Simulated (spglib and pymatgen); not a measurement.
## Be12Nb in I4/mmm

Space group I4/mmm (No. 139); a = 7.340 Å, b = 7.340 Å, c = 4.201 Å, α = 90.00°, β = 90.00°, γ = 90.00°

```
atom  site  symmetry       x       y       z
----  ----  --------  ------  ------  ------
Be      8j      m2m.  0.0000  0.2177  0.5000
Be      8i      m2m.  0.0000  0.3521  0.0000
Be      8f     ..2/m  0.2500  0.2500  0.2500
Nb      2a     4/mmm  0.0000  0.0000  0.0000
```

Problem. List all atoms of the conventional cell.

Solution. 26 atoms, in fractional coordinates:

| atom | x | y | z |
|---|---|---|---|
| Be | 0.0000 | 0.2177 | 0.5000 |
| Be | 0.0000 | 0.7823 | 0.5000 |
| Be | 0.2177 | 0.0000 | 0.5000 |
| Be | 0.2823 | 0.5000 | 0.0000 |
| Be | 0.5000 | 0.2823 | 0.0000 |
| Be | 0.5000 | 0.7177 | 0.0000 |
| Be | 0.7177 | 0.5000 | 0.0000 |
| Be | 0.7823 | 0.0000 | 0.5000 |
| Be | 0.0000 | 0.3521 | 0.0000 |
| Be | 0.0000 | 0.6479 | 0.0000 |
| Be | 0.1479 | 0.5000 | 0.5000 |
| Be | 0.3521 | 0.0000 | 0.0000 |
| Be | 0.5000 | 0.1479 | 0.5000 |
| Be | 0.5000 | 0.8521 | 0.5000 |
| Be | 0.6479 | 0.0000 | 0.0000 |
| Be | 0.8521 | 0.5000 | 0.5000 |
| Be | 0.2500 | 0.2500 | 0.2500 |
| Be | 0.2500 | 0.2500 | 0.7500 |
| Be | 0.2500 | 0.7500 | 0.2500 |
| Be | 0.2500 | 0.7500 | 0.7500 |
| Be | 0.7500 | 0.2500 | 0.2500 |
| Be | 0.7500 | 0.2500 | 0.7500 |
| Be | 0.7500 | 0.7500 | 0.2500 |
| Be | 0.7500 | 0.7500 | 0.7500 |
| Nb | 0.0000 | 0.0000 | 0.0000 |
| Nb | 0.5000 | 0.5000 | 0.5000 |

The structure is the DFT-relaxed one (GGA, GGA+U or r2SCAN) of Materials Project entry mp-568912. Worked out with spglib and pymatgen to 0.01 Å.
